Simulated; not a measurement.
Job for the program: R-wB97X-V/def2-TZVPP on C4H10O (SMILES CCOCC), a point of a torsion scan.

Input for the program:
```yaml
crystal:
  periodic: [false, false, false]
  atoms:
    - {symbol: C, position_ang: [2.37091856, -0.18141866, 0.18292695]}
    - {symbol: C, position_ang: [1.00625817, 0.48774082, 0.07639356]}
    - {symbol: O, position_ang: [0.03111967, -0.34205589, 0.68018784]}
    - {symbol: C, position_ang: [-0.95265861, 0.32155705, 1.43487837]}
    - {symbol: C, position_ang: [-1.94802308, 1.11142906, 0.58562765]}
    - {symbol: H, position_ang: [2.64116920, -0.31306910, 1.22730943]}
    - {symbol: H, position_ang: [2.33803509, -1.15880421, -0.28996651]}
    - {symbol: H, position_ang: [3.12453205, 0.42845522, -0.30815275]}
    - {symbol: H, position_ang: [1.03640659, 1.46353319, 0.57994668]}
    - {symbol: H, position_ang: [0.74891460, 0.65373043, -0.97952131]}
    - {symbol: H, position_ang: [-0.48054121, 0.99145687, 2.17088724]}
    - {symbol: H, position_ang: [-1.47464175, -0.47442330, 1.97270918]}
    - {symbol: H, position_ang: [-2.72800932, 1.52203232, 1.22109544]}
    - {symbol: H, position_ang: [-2.40173871, 0.45797950, -0.15517121]}
    - {symbol: H, position_ang: [-1.45123718, 1.93002807, 0.06952550]}
basis:
  gaussian:
    orbitals: def2-TZVPP
hamiltonian:
  xc: {name: wB97X-V}
scf: {lower_state_search: off}
```

Output:

```
WARN dft: RAYON_NUM_THREADS=1 ignored (pool sized by the plan → 1); use --threads N
Functional definition: wB97X-V
these checks for a lower state are left out or cut short: stability, starts, cluster_reference, orbital_swaps, neighbouring_geometries, increment
integrals: 0.30 GiB planned
1461 factors; their error is unknown
integrals: 0.33 GiB planned
393 factors; integrals over basis functions are off by at most 1.0e-5 eV
mean field: 1.78 GiB planned
mean field evaluation 1: about -6353.7622 eV, gradient 4.9e1 eV
mean field evaluation 2: about -6356.1234 eV, gradient 3.7e1 eV
mean field evaluation 4: about -6358.7244 eV, gradient 2.3e0 eV
mean field evaluation 8: about -6358.7494 eV, gradient 6.0e-2 eV
mean field evaluation 16: about -6358.7191 eV, gradient 8.1e-5 eV
mean field -6358.71905970 eV, -233.6786153493 hartree, gradient 6.3e-6 eV, S^2 0.000000; 0 other end points of the search recorded, 0 dependent functions left out
reference -6358.71905747 eV, -233.6786152676 hartree; 21, 21 occupied and 274, 274 virtual orbitals, 1461 factors
Total energy: -6358.71905747 eV, -233.6786152676 hartree
Checks for a lower state left out: stability, starts, cluster_reference, orbital_swaps, neighbouring_geometries, increment
```

The calculation finished and met its thresholds.

Cost: very roughly 17 core-seconds.
